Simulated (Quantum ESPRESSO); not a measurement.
```
LiRb2YF6
1.0
    0.00000     4.35662     4.35662
    4.35662     0.00000     4.35662
    4.35662     4.35662     0.00000
Rb Li Y F
2 1 1 6
Direct
  0.75000   0.75000   0.75000
  0.25000   0.25000   0.25000
  0.50000   0.50000   0.50000
  0.00000   0.00000   0.00000
  0.74819   0.25181   0.25181
  0.25181   0.74819   0.74819
  0.25181   0.74819   0.25181
  0.74819   0.25181   0.74819
  0.25181   0.25181   0.74819
  0.74819   0.74819   0.25181
```
Geometry: a computed entry of the Materials Project; it was not checked against measured cells. It is Rb2LiYF6 in Fm-3m; whether this form has been observed was not checked. Stability against distortions was not tested. Forces on the atoms reach 0.14 eV/Å at this level. The run has no spin polarisation.

A lattice sum over point charges, one formal value an element (Rb +1, Li +1, Y +3, F -1), with no Sternheimer factor, costs far less than a self-consistent run. Taken along the main axis of each site's self-consistent tensor, it gives:

```tsv
site	V along that axis, point charges (a.u.)
F (atoms 5, 6, 7, 8, 9, 10)	0.075
```

How do the values of PBE PAW (JTH datasets; density from pw.x of a modified build of Quantum ESPRESSO, gradients reconstructed from it by a script) compare?


| site | Vzz, PAW (a.u.) | PAW over point charges |
|---|---|---|
| F | 0.188 | 2.5 |
  Cores are frozen. Against all-electron runs on small test molecules, this scheme's |Vzz| missed by −6 to +4 % (−29 % in KF) on F.
